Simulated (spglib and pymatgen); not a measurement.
Input:

```
CELL_PARAMETERS angstrom
      4.42901     2.55709     7.62676
     -4.42901     2.55709     7.62676
      0.00000    -5.11418     7.62676
ATOMIC_POSITIONS crystal
  Na 0.00000 0.00000 0.00000
  Na 0.50000 0.50000 0.50000
  Hf 0.85442 0.85442 0.85442
  Hf 0.14558 0.14558 0.14558
  Hf 0.64558 0.64558 0.64558
  Hf 0.35442 0.35442 0.35442
  P  0.25000 0.54056 0.95944
  P  0.75000 0.45944 0.04056
  P  0.95944 0.25000 0.54056
  P  0.04056 0.75000 0.45944
  P  0.54056 0.95944 0.25000
  P  0.45944 0.04056 0.75000
  O  0.21936 0.58186 0.43617
  O  0.78064 0.41814 0.56383
  O  0.43617 0.21936 0.58186
  O  0.56383 0.78064 0.41814
  O  0.58186 0.43617 0.21936
  O  0.41814 0.56383 0.78064
  O  0.06383 0.91814 0.28064
  O  0.93617 0.08186 0.71936
  O  0.91814 0.28064 0.06383
  O  0.08186 0.71936 0.93617
  O  0.28064 0.06383 0.91814
  O  0.71936 0.93617 0.08186
  O  0.28685 0.50563 0.12267
  O  0.71315 0.49437 0.87733
  O  0.12267 0.28685 0.50563
  O  0.87733 0.71315 0.49437
  O  0.50563 0.12267 0.28685
  O  0.49437 0.87733 0.71315
  O  0.37733 0.99437 0.21315
  O  0.62267 0.00563 0.78685
  O  0.99437 0.21315 0.37733
  O  0.00563 0.78685 0.62267
  O  0.21315 0.37733 0.99437
  O  0.78685 0.62267 0.00563
```

Problem. Determine the space group and list the independent atoms.

Solution. Trigonal, point group -3m, Pearson symbol hR36; the primitive cell holds 36 atoms. Sites, in one of the equivalent choices of origin:

Space group R-3c, hexagonal axes (No. 167); a = b = 8.858 Å, c = 22.880 Å, α = β = 90.00°, γ = 120.00°

```json
[
 {"atom": "Na", "site": "6b", "symmetry": "-3.", "x": "0.0000", "y": "0.0000", "z": "0.0000"},
 {"atom": "Hf", "site": "12c", "symmetry": "3.", "x": "0.0000", "y": "0.0000", "z": "0.1456"},
 {"atom": "P", "site": "18e", "symmetry": ".2", "x": "0.2906", "y": "0.2906", "z": "0.2500"},
 {"atom": "O", "site": "36f", "symmetry": "1", "x": "0.1931", "y": "0.0237", "z": "0.0875"},
 {"atom": "O", "site": "36f", "symmetry": "1", "x": "0.1824", "y": "0.2006", "z": "0.1950"}
]
```

Structure: Materials Project mp-40161, relaxed with DFT. Worked out with spglib and pymatgen to 0.01 Å.
